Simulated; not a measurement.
## Worked sum: formation energy of CaO (I4/mmm) from the elements

Subject: the formation energy of CaO (I4/mmm) from the elements. Reaction: Ca (fcc) + 1/2 O2 (gas) → CaO (I4/mmm). The sign is products less reactants. The value is per atom of the solid.

CaO (I4/mmm), 4 atoms in the cell, strained: lattice held at the given values; this is a structure built by hand that this text hasn't matched to a measured one. Conventional cell: a = b = 3.7548 Å, c = 4.4766 Å, α = β = γ = 90.00°.

The program with PAW potentials; structures come from PBE relaxations, nuclei static, no net charge. The program runs with its default PAW set. Other levels take these structures. The lattices are those relaxed with PBE or held as stated, so at other levels the solids can be strained, which adds to the spread. A dispersion term (D3(BJ), or D4 for r2SCAN) was computed beside these levels and is taken off wherever the name lacks it.

Total energies of the cells in eV, at zero smearing width. They compare only within one column; the weights balance every element.

```tsv
cell	atoms	weight	PBE	RPBE
CaO (I4/mmm)	4	+1	-4774.86403	-4786.87604
Ca (fcc)	1	−2	-1816.86108	-1821.20931
O2 (gas)	2	−1	-1129.93688	-1133.88935
```

PBE: (-4774.86403) − 2 × (-1816.86108) − (-1129.93688) = -11.205 eV; dividing by 4 atoms gives -2.80 eV/atom.

RPBE: (-4786.87604) − 2 × (-1821.20931) − (-1133.88935) = -10.568 eV; dividing by 4 atoms gives -2.64 eV/atom.

What follows from the PBE value: A formula unit of CaO has 2 atoms, so it forms with -2.8012 × 2 = -5.602 eV, or -540.5 kJ/mol at 96.485 kJ/mol per eV.
